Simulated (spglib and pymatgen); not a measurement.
Space group P4/mbm (No. 127); a = 5.337 Å, b = 5.337 Å, c = 3.604 Å, α = 90.00°, β = 90.00°, γ = 90.00°

```csv
atom,site,symmetry,x,y,z
Tb,2a,4/m..,0.0000,0.0000,0.0000
B,4h,m.2m,0.1365,0.3635,0.5000
C,4h,m.2m,0.3379,0.1621,0.5000
```

**Question.** Compute the powder pattern for Mo Kα radiation (λ = 0.71073 Å).

**Answer.** Simulated powder pattern, Mo Kα, λ = 0.71073 Å (kinematic, ideal powder, no thermal factors, no anomalous dispersion; the 30 strongest lines at most, above 1 %, up to 2θ = 45°):

| 2θ (°) | I/Imax (%) | hkl |
|---|---|---|
| 10.81 | 86 | (110) |
| 11.32 | 25 | (001) |
| 15.31 | 39 | (200) |
| 15.67 | 100 | (111) |
| 19.08 | 59 | (201) |
| 21.71 | 19 | (220) |
| 22.74 | 11 | (002) |
| 24.31 | 32 | (310) |
| 24.55 | 24 | (221) |
| 25.24 | 21 | (112) |
| 26.89 | 32 | (311) |
| 27.53 | 16 | (202) |
| 30.89 | 4.7 | (400) |
| 31.65 | 12 | (222) |
| 32.82 | 3.8 | (330) |
| 33.00 | 13 | (401) |
| 33.53 | 23 | (312) |
| 34.65 | 9.5 | (420) |
| 34.82 | 11 | (331) |
| 36.17 | 8.6 | (113) |
| 36.56 | 14 | (421) |
| 37.86 | 7.3 | (203) |
| 38.71 | 4.6 | (402) |
| 39.69 | 5.7 | (510) |
| 40.30 | 3.8 | (332) |
| 41.05 | 4.8 | (223) |
| 41.41 | 9.7 | (511) |
| 41.85 | 10 | (422) |
| 42.58 | 7.3 | (313) |
| 44.25 | 2.4 | (440) |

Structure: Materials Project mp-10854, relaxed with DFT. Analysis: spglib and pymatgen, 0.01 Å.
